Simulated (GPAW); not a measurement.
Band structure of BaZnAsF (P1, 8 atoms in the cell).

```
CELL_PARAMETERS angstrom
      4.29923     0.00000     0.00000
      0.00000     4.29923     0.00000
      0.00000     0.00000     9.62169
ATOMIC_POSITIONS crystal
  Ba 0.99352 0.54208 0.82651
  Ba 0.51536 0.98073 0.17598
  Zn 0.51502 0.51860 0.48897
  Zn 0.00976 0.99121 0.50975
  As 0.01022 0.48265 0.34159
  As 0.45159 0.99239 0.65508
  F  0.48202 0.51143 0.99922
  F  0.02251 0.98091 0.00290
```

Method: LDA (Perdew-Wang 92), GPAW PAW datasets LDA (gpaw-data 1.0.1) (plane waves; GPAW).

Settings: mode = pw; ecut = 900 eV; xc = LDA; kpts = 3 3 2; mesh shift (steps) = 0 0 0; occupations.name = fermi-dirac; occupations.width = 0.01 eV; nbands = -8; convergence.forces = 0.001 eV/Å; convergence.bands = -6; symmetry.symmorphic = false; symmetry.tolerance = 0.0005; maxiter = 120; bandpath_npoints = 40.

The starting cell comes from a database of computed structures (which also holds hypothetical and non-ambient phases and stackings), without a prior relaxation at this level. Its atoms were displaced at random from the sites of space group no. 129.

Question: Predict the gap along the standard path and the places of the band edges.

Answer: The gap along the path is 0.28 eV, direct at Γ to within 0.01 eV. Another conduction valley lies within 0.1 eV, so the order of the valleys is not sure.

Levels in eV from the top of the valence band on the SCF mesh, bands 31 to 38:
| point | 31 | 32 | 33 | 34 | 35 | 36 | 37 | 38 |
|---|---|---|---|---|---|---|---|---|
| Γ | -2.01 | -0.65 | -0.54 | 0.00 | 0.28 | 1.45 | 1.51 | 2.11 |
| X | -1.23 | -1.15 | -0.99 | -0.93 | 1.44 | 1.49 | 2.46 | 2.80 |
| M | -2.60 | -2.47 | -2.29 | -2.17 | 2.08 | 2.20 | 2.87 | 3.01 |
| Z | -2.02 | -0.92 | -0.52 | -0.02 | 0.32 | 1.51 | 1.59 | 2.18 |
| R | -1.21 | -1.12 | -0.97 | -0.89 | 1.49 | 1.55 | 2.44 | 2.65 |
| A | -2.57 | -2.46 | -2.27 | -2.17 | 2.12 | 2.32 | 2.87 | 3.12 |
